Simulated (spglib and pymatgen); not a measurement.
Space group Immm (No. 71); a = 4.0267 Å, b = 5.8117 Å, c = 20.3713 Å, α = β = γ = 90.00°

```tsv
atom	site	symmetry	x	y	z
K	2a	mmm	0.0000	0.0000	0.0000
Na	4i	mm2	0.0000	0.0000	0.3966
Na	4i	mm2	0.0000	0.0000	0.2047
Cl	4j	mm2	0.5000	0.0000	0.1120
Cl	4j	mm2	0.0000	0.5000	0.1991
Cl	2d	mmm	0.0000	0.5000	0.0000
```

All Cl atoms are moved by 0.15 Å along [110], the rest is kept.

**Question.** Which space group has the crystal after this change?

**Answer.** Monoclinic, point group m (order 2, from 8), Pearson symbol mS20. Geometry alone; nothing is said of energy. Sites in one of the equivalent settings:

Space group Cm (No. 8); a = 7.0704 Å, b = 20.3713 Å, c = 4.0267 Å, α = γ = 90.00°, β = 124.72°

```
atom  site  symmetry       x       y       z
----  ----  --------  ------  ------  ------
K       2a         m  0.0000  0.0000  0.0000
Na      4b         1  0.0000  0.3966  0.0000
Na      4b         1  0.0000  0.2047  0.0000
Cl      4b         1  0.4788  0.3880  0.5000
Cl      4b         1  0.4788  0.1991  0.5000
Cl      2a         m  0.9788  0.5000  0.5000
```

Coordinates from mp-1223382 of the Materials Project (computed, not measured). Worked out with spglib and pymatgen to 0.01 Å.
